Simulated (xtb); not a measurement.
BeF, SMILES [Be+][F], charge +1. All values are semi-empirical tight-binding results from xtb (GFN2-xTB unless named), good for trends rather than for accurate numbers. The structure is a stationary point at GFN2-xTB. The multiplicity is an assumed one; other spin states were not compared.

Optimised geometry:

Bond lengths (Å): Be1–F2 1.314.
Charge +1, spin multiplicity 1.

For metal compounds this method's bond lengths and energies can be far off.

Computed properties:
The point group as xtb finds it comes out as C∞v. The orbital gap is 4.43 eV.

### Question
Give the IR lines (harmonic; lines under 4 % of the strongest left out, lines within 3 cm⁻¹ merged). (The exact figures need the calculation; the answer reports its results.)

### Answer
ν (cm⁻¹): 1424 (vs) (against the strongest line: vs over 80 %, s over 45 %, m over 15 %, w over 4 %, vw less)

### Question
Give the atomic charges and the Wiberg bond orders between heavy atoms. (Estimate from the structure and the level; the computed values follow.)

### Answer
charges (e) Be1 0.85, F2 0.15. Bond orders Be1–F2 1.89.
